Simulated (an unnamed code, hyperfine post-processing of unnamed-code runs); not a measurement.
# A contact shift by hand: 23Na in NaLiMnPCO7

A spin-polarised calculation (DFT, PBEsol+U, plane-wave PAW, default files (PAW set soft_2), collinear spin, scalar-relativistic; the unnamed code) with all Mn moments parallel (S = 2 each) puts a spin density ρ↑ − ρ↓ of 0.0149 e/Å³, counted along the moments, at one Na nucleus (3 Mn through links of 88 to 93° (3), 100° (1) and 119° (1)). Take g = 2, spin-only moments and Θ = 0 K (a pure Curie law); γ/2π of 23Na is 11.2688 MHz/T.

**Task.** Find the contact field, the hyperfine constant and the contact shift at 330 K and 250 K, supposing that the crystal is a paramagnet with these local moments at both.

1. A spin density ρ_s carries a moment density μB ρ_s, and the contact field is B_c = (2μ₀/3) μB ρ_s. For 1 e/Å³ that is 7.769 T, so B_c = 0.1158 T.

2. With H = A S·I summed over the ions, A = γB_c/(2πS) = 11.2688 × 0.1158 / 2 = 0.652 MHz.

3. In a field B0 the paramagnet reaches only a fraction of saturation, M/M_sat = g μB (S + 1) B0 / [3 k_B (T − Θ)]. At 330 K this is 4.0710e-03 per tesla, or 2.87 % at 7.05 T.

4. The shift is that fraction of B_c over B0, so B0 drops out: δ = 0.1158 × 4.0710e-03 × 10⁶ = 471 ppm at 330 K.

5. At 250 K it scales by (330 − Θ)/(250 − Θ) = 1.320, to 622 ppm.

6. The sign says that the spin at the nucleus is parallel to the Mn moments, as where half-filled orbitals delocalise onto the site. Over this level and the 2 others of the session's ladder with the same moment and an open gap (any hybrids aside), the field runs from 0.114 to 0.118 T. Orbital and pseudocontact parts are not included.

Measured cost of this study's runs, whether or not they are used above (unnamed code, PBEsol+U, spin-polarised, NaLiMnPCO7, 24 atoms, cutoff 420 eV), all on 4 threads of Intel Xeon Platinum 8488C (Sapphire Rapids), shared host:

| run | k-mesh | runs | wall time |
| --- | --- | --- | --- |
| relaxation of atoms and fields at the nuclei | 4×4×3 | 1 | 1.9 min |
| SCF and fields at the nuclei | 5×4×3 | 4 | 41 to 70 s each |
| SCF and fields at the nuclei (altered settings) | 5×4×3 | 1 | 80 s |

[Hosts, paths, dates, database ids (printed as entryN), source tags and the programs' standing remarks are cut or masked in the printed files.]
